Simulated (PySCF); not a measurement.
Gas-phase reaction: 2 Si(OH)₄ + 3 O ⇌ Si₂O(OH)₆ + 2 HO₂

Energies from PySCF, thermal terms from the rigid-rotor harmonic-oscillator model, ideal gas at 1 bar. † marks an energy on the PBE0/def2-TZVP geometry and frequencies; other levels use their own. MP2 and CCSD(T) freeze the core. Open shells (unrestricted): O (multiplicity 3, electronic degeneracy 9), HO₂ (multiplicity 2); the rest are closed-shell singlets. Spin-orbit splitting is ignored; it lowers the true energy and changes the entropy of O. No R ln 2 is added for the mirror-image form of Si₂O(OH)₆. Si₂O(OH)₆: computed as isolated molecules; such fragments, hydroxides, amides, oligomers or adducts are transient or little studied in the gas. MP2 isn't extrapolated to the basis-set limit; its ΔH°(298 K) is -436.5 kJ in def2-SVP and -473.4 kJ in def2-TZVPP. CCSD(T) isn't extrapolated to the basis-set limit. The harmonic model lacks anharmonicity and excited electronic states, which grow with temperature; levels with a mode under 35 cm⁻¹ are left out. Internal rotation in Si(OH)₄, Si₂O(OH)₆ is treated as a harmonic vibration of one conformer, which makes the entropy rough.

```csv
level,"ΔE electronic, kJ","ΔH°(298 K), kJ","ΔS°(298 K), J/K","ΔG°(1400 K), kJ"
CCSD(T)/def2-SVP†,-440,-428,-235,-79
HF/def2-TZVP†,34,47,-235,396
MP2/def2-SVP†,-449,-437,-235,-87
PBE/def2-TZVP†,-671,-658,-235,-309
PBE0/def2-SVP†,-569,-557,-235,-207
PBE0/def2-TZVP,-544,-532,-235,-183
LDA/def2-TZVP†,-886,-874,-235,-525
ωB97M-V/def2-TZVP†,-548,-536,-235,-186
```
ΔH° is lowest at LDA/def2-TZVP† and highest at HF/def2-TZVP†. No reference value is set beside these.
